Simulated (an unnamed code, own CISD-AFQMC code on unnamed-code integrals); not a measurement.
HB, SMILES `[BH]` (excited triplet) (charge 0, multiplicity 3). This triplet is an excited state, 1.33 eV above the relaxed singlet at the level composite: frozen-core CCSD(T) with HF/cc-pV5Z and the correlation energy extrapolated as X^-3 from cc-pVQZ and cc-pV5Z, plus full CI minus CCSD(T) in cc-pVDZ // B3LYP-D3(BJ)/def2-TZVP (unnamed code).

Cartesian coordinates (Å):
```xyz
2

B      0.5960     0.0000     0.0000
H     -0.5960     0.0000     0.0000
```
Charge 0, spin multiplicity 3.

Frozen-core correlation energies in cc-pVTZ at a geometry from B3LYP-D3(BJ)/def2-TZVP, on an HF energy of -25.11664 Ha (<S^2> = 2.00). Wave-function levels are from the unnamed code, the walk from an own CISD-AFQMC code on the unnamed code integrals (time step 0.005/Ha, trial state from CCSD amplitudes, largest double 0.05).

| level | correlation energy (mHa) |
|---|---|
| MP2 | -50.3 |
| CCSD | -64.2 |
| CCSD(T) | -65.6 |
| CCSDT(Q) | -66.0 |

Task: What correlation energy does phaseless AFQMC give, and where does it lie among these levels?

Result: -65.9 ± 0.1 mHa (one standard error). AFQMC minus each level: MP2 -15.6 mHa, CCSD -1.7 mHa, CCSD(T) -0.3 mHa, CCSDT(Q) +0.1 mHa.
